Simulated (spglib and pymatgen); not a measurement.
Space group Fd-3m, origin choice 1 (No. 227); a = b = c = 10.591 Å, α = β = γ = 90.00°

```csv
atom,site,symmetry,x,y,z
Zn,48f,2.mm,0.0000,0.0000,0.3131
Si,16c,.-3m,0.1250,0.1250,0.1250
Ni,32e,.3m,0.3363,0.3363,0.3363
```

**Question.** Decompose the zone-centre vibrations into irreducible representations and say which are IR or Raman active.

**Answer.** Point group m-3m, 24 atoms in the primitive cell, 72 modes. Γ = 2A1g + 2Eg + 3T1g + 5T2g + 3A2u + 3Eu + 7T1u + 4T2u. Acoustic: T1u. IR active: 6T1u. Raman active: 2A1g + 2Eg + 5T2g. Silent: 3T1g + 3A2u + 3Eu + 4T2u. (Labels as in phonopy's character tables, standard setting.)

**Question.** Which tensor components does the point group allow?

**Answer.** 
| Quantity | Result |
|---|---|
| Point group | m-3m |
| Centre of inversion | yes |
| Chiral (Sohncke) group | no |
| Spontaneous polarisation | forbidden |
| Dielectric tensor | 1 independent; non-zero ε11, ε22, ε33 |
| Piezoelectric tensor | all zero |
| Elastic tensor | 3 independent; non-zero C11, C12, C13, C22, C23, C33, C44, C55, C66 |

(Cartesian frame: a along x, b in the xy plane; Voigt indices.)

Structure: Materials Project mp-17260, relaxed with DFT. Analysis: spglib and pymatgen, 0.01 Å.
